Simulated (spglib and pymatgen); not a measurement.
Ba$_{2}$LuNbO$_{6}$ structure problem

Space group Fm-3m (No. 225); a = b = c = 8.4023 Å, α = β = γ = 90.00°

```csv
atom,site,symmetry,x,y,z
Ba,8c,-43m,0.2500,0.2500,0.2500
Lu,4b,m-3m,0.5000,0.5000,0.5000
Nb,4a,m-3m,0.0000,0.0000,0.0000
O,24e,4m.m,0.0000,0.0000,0.2402
```

Problem. Treat the ions as point charges Ba +2, Lu +3, Nb +5, O -2: what are the Madelung potentials and the lattice sum per formula unit?

Solution. Ewald energy -350.59 eV per Ba2LuNbO6 (-33827 kJ/mol). Potentials: Ba (8c) -18.45 V, Lu (4b) -34.08 V, Nb (4a) -51.04 V, O (24e) 22.50 V (zero of potential: the cell average). This is the point-charge term alone, without repulsion, polarisation or covalency.

Structure: Materials Project mp-12644, relaxed with DFT. Analysis: spglib and pymatgen, 0.01 Å.
